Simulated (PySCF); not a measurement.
Gas-phase reaction: CH₂CHF + 2 CH₂F₂ + CH₃ = 5 CH₂F

Energies from PySCF, thermal terms from the rigid-rotor harmonic-oscillator model, ideal gas at 1 bar. † marks an energy on the PBE0/def2-TZVP geometry and frequencies; other levels use their own. Open shells (unrestricted): CH₃ (multiplicity 2), CH₂F (multiplicity 2); the rest are closed-shell singlets. CH₂F: computed as isolated molecules; such fragments, hydroxides, amides, oligomers or adducts are transient or little studied in the gas.

LDA/def2-TZVP† gives ΔH°(298 K) = 808 kJ.

Question: What do PBE0/def2-SVP†, PBE0/def2-TZVP, PBE/def2-SVP give?

Answer: PBE0/def2-SVP†: 710 kJ; PBE0/def2-TZVP: 699 kJ; PBE/def2-SVP: 720 kJ. For scale, ΔH°(298 K) is 808 kJ at this level, 740 kJ at ωB97M-V/def2-TZVP†, and runs from 530 to 847 kJ over the 20 levels computed.
